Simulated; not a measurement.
## Variants of one calculation on ZrO₂ (P-3m1, 3 atoms in the cell)

```
CELL_PARAMETERS angstrom
      2.99837     0.00000     0.00000
     -1.49918     2.59666     0.00000
      0.00000     0.00000     4.83699
ATOMIC_POSITIONS crystal
  Zr 0.00000 0.00000 0.00000
  O  0.33333 0.66667 0.25200
  O  0.66667 0.33333 0.74800
```

Base run A: the program with PBE, self-consistent single point.

Its settings: kpoints.mp_grid.grid = 7 7 4; hamiltonian.xc = pbe; hamiltonian.pseudopotentials = {kind: paw} (the program's default PAW files); scf.occupations.method = gaussian; scf.occupations.width = 0.02 Ry.

The starting cell was generated: these elements placed on a structure prototype, without a prior relaxation; it need not be a known phase or ordering of this composition. In the base run, with a pressure of about 16 GPa the cell is away from its equilibrium volume at this level. In the base run, forces exceed 1 eV/Å. The program's pressure includes its estimate of the finite-basis (Pulay) stress.

ΔF is the free energy per atom less that of run A. 

```json
[
 {"run": "A", "change": "base", "ΔF (meV/atom)": "0.00", "pressure (GPa)": "15.88", "largest force (eV/Å)": "2.469", "gap on the mesh (eV)": "2.914", "k-points": "28", "valence electrons": "24"},
 {"run": "B", "change": "scf.convergence.dr2_threshold: default (1e-07 eV) → 1e-08 eV", "ΔF (meV/atom)": "0.00", "pressure (GPa)": "15.88", "largest force (eV/Å)": "2.469", "gap on the mesh (eV)": "2.914", "k-points": "28", "valence electrons": "24"},
 {"run": "C", "change": "kpoints.mp_grid.grid: 7 7 4 → 4 4 2", "ΔF (meV/atom)": "8.5", "pressure (GPa)": "16.06", "largest force (eV/Å)": "2.495", "gap on the mesh (eV)": "2.896", "k-points": "8", "valence electrons": "24"},
 {"run": "D", "change": "crystal.symmetry.detect: default → false", "ΔF (meV/atom)": "0.00", "pressure (GPa)": "15.88", "largest force (eV/Å)": "2.469", "gap on the mesh (eV)": "2.914", "k-points": "99", "valence electrons": "24"},
 {"run": "E", "change": "2 x 2 x 2 supercell, mesh divided and rounded up; kpoints.mp_grid.grid: 7 7 4 → 4 4 2", "ΔF (meV/atom)": "-0.12", "pressure (GPa)": "15.88", "largest force (eV/Å)": "2.469", "gap on the mesh (eV)": "2.843", "k-points": "8", "valence electrons": "192"},
 {"run": "F", "change": "kpoints.mp_grid.grid: 7 7 4 → 6 6 3", "ΔF (meV/atom)": "0.36", "pressure (GPa)": "15.89", "largest force (eV/Å)": "2.472", "gap on the mesh (eV)": "2.885", "k-points": "17", "valence electrons": "24"},
 {"run": "G", "change": "basis.precision: default → f64", "ΔF (meV/atom)": "0.00", "pressure (GPa)": "15.88", "largest force (eV/Å)": "2.469", "gap on the mesh (eV)": "2.914", "k-points": "28", "valence electrons": "24"},
 {"run": "H", "change": "scf.mixing.algorithm: default (the program chose MSR1) → anderson; scf.mixing.ndim: default → 4", "ΔF (meV/atom)": "0.00", "pressure (GPa)": "15.88", "largest force (eV/Å)": "2.469", "gap on the mesh (eV)": "2.914", "k-points": "28", "valence electrons": "24"},
 {"run": "I", "change": "scf.mixing.preconditioner: default (the program chose none) → ldos", "ΔF (meV/atom)": "0.00", "pressure (GPa)": "15.88", "largest force (eV/Å)": "2.469", "gap on the mesh (eV)": "2.914", "k-points": "28", "valence electrons": "24"},
 {"run": "J", "change": "scf.mixing.algorithm: default (the program chose MSR1) → anderson; scf.mixing.beta: default → 0.2", "ΔF (meV/atom)": "0.00", "pressure (GPa)": "15.88", "largest force (eV/Å)": "2.469", "gap on the mesh (eV)": "2.913", "k-points": "28", "valence electrons": "24"}
]
```

Run D against A: The free energy stays essentially unchanged (within 1 meV/atom), the pressure stays at 15.88 GPa, the largest force stays at 2.469 eV/Å and the gap on the mesh stays at 2.914 eV.

Run I against A: The free energy hardly moves (within 1 meV/atom), the pressure stays at 15.88 GPa, the largest force stays at 2.469 eV/Å and the gap on the mesh stays at 2.914 eV.

Run C against A: The free energy rises by 8.5 meV/atom, the pressure goes from 15.88 to 16.06 GPa, the largest force goes from 2.469 to 2.495 eV/Å and the gap on the mesh goes from 2.914 to 2.896 eV.

Keys are those of the program.
